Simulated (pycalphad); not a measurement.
# Effect of Nb content in Ti-Nb

CALPHAD calculation (pycalphad, COST 507 light-alloy database (1999)), 1 atm. The database dates from 1999; later assessments differ in places, in temperatures and in the compounds included. Amounts are mole fractions of atoms. Kinetics are ignored, which matters at the lower temperatures.

```csv
alloy,liquidus (K),first solid,solidus (K),phases at 810 K
Ti-0.65Nb (at.%),1942,BCC_A2,1942,HCP_A3 1.00
Ti-2.6Nb (at.%),1946,BCC_A2,1945,"HCP_A3 0.98, BCC_A2 0.02"
Ti-5.2Nb (at.%),1954,BCC_A2,1951,"HCP_A3 0.95, BCC_A2 0.05"
Ti-7.8Nb (at.%),1966,BCC_A2,1959,"HCP_A3 0.91, BCC_A2 0.09"
```

BCC_A2 is bcc; HCP_A3 is hcp.
